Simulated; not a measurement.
composition Cu11Sn, cell Cu44Sn4, held well above this temperature first [in the run: it was liquid; mean temperature 1534 K (target 1500 K)]; MD at a mean temperature of 1534 K and a mean pressure of 0.9 GPa, 5.6 ps sampled (in preparation the cell's shape was held), k-points: one point, (1/4, 1/4, 1/4), no spin polarisation or spin-orbit coupling.

Prepared by CHGNet MD, then a few hundred DFT steps. The atoms began on random sites, so units and networks may differ from a laboratory melt's. Atoms moved only 3.5 Å² (mean square) in the hot stage, so mixing may be incomplete. The cell wasn't fully relaxed to the target pressure: the run's mean is 0.9 GPa. On the run's last frame a denser k-mesh moved the forces by 0.048 eV/Å rms, the static pressure by 0.09 GPa and the free energy by 0 meV/atom, which is about how far such values are converged. Warnings of the run: stress scf threshold loose, symmetry auto disabled.

Question: Give the coordination of Sn (bonds up to Cu-Sn 3.62 Å); first peak of g(Cu-Cu); Cu-Cu-Sn angle; first peak of g(Cu-Sn); density at the level PBE.

Answer: 
| Quantity | Value |
|---|---|
| coordination of Sn (bonds up to Cu-Sn 3.62 Å) | 12.0 (12-fold 27 %, 13-fold 21 %, 11-fold 20 %) |
| first peak of g(Cu-Cu) | 2.49 Å, height 2.7 |
| Cu-Cu-Sn angle | mean 97°, spread 33°, most frequent near 58° |
| first peak of g(Cu-Sn) | 2.65 Å, height 2.5 |
| density | 7.51 g/cm³ |
